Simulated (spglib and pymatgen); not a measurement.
Space group P2₁/c (No. 14); a = 9.8084 Å, b = 8.8755 Å, c = 5.4730 Å, α = 90.00°, β = 104.37°, γ = 90.00°

```json
[
 {"atom": "Li", "site": "4e", "symmetry": "1", "x": "0.7565", "y": "0.0153", "z": "0.0413"},
 {"atom": "V", "site": "4e", "symmetry": "1", "x": "0.2480", "y": "0.1559", "z": "0.4587"},
 {"atom": "Ge", "site": "4e", "symmetry": "1", "x": "0.0519", "y": "0.8407", "z": "0.3191"},
 {"atom": "Ge", "site": "4e", "symmetry": "1", "x": "0.5447", "y": "0.1573", "z": "0.2633"},
 {"atom": "O", "site": "4e", "symmetry": "1", "x": "0.3827", "y": "0.4798", "z": "0.1740"},
 {"atom": "O", "site": "4e", "symmetry": "1", "x": "0.1354", "y": "0.3326", "z": "0.2468"},
 {"atom": "O", "site": "4e", "symmetry": "1", "x": "0.3582", "y": "0.1658", "z": "0.1765"},
 {"atom": "O", "site": "4e", "symmetry": "1", "x": "0.1316", "y": "0.0022", "z": "0.2398"},
 {"atom": "O", "site": "4e", "symmetry": "1", "x": "0.6160", "y": "0.2099", "z": "0.0045"},
 {"atom": "O", "site": "4e", "symmetry": "1", "x": "0.1117", "y": "0.6891", "z": "0.1533"}
]
```

Primitive lattice vectors (Å):
```
 9.8084   0.0000   0.0000
 0.0000   8.8755   0.0000
-1.3579   0.0000   5.3019
```

Task: Give the reciprocal lattice vectors (with 2π) and the volume of the Brillouin zone.

Result: rows in 1/Å:
```
0.6406  0.0000  0.1641
0.0000  0.7079  0.0000
0.0000  0.0000  1.1851
```

Zone volume 0.5374 Å⁻³.

Task: Reduce the Γ-centred 3×3×4 Monkhorst–Pack mesh by symmetry and time reversal: how many points are left?

Result: 14 of 36.

Structure: Materials Project mp-559680, relaxed with DFT. Analysis: spglib and pymatgen, 0.01 Å.
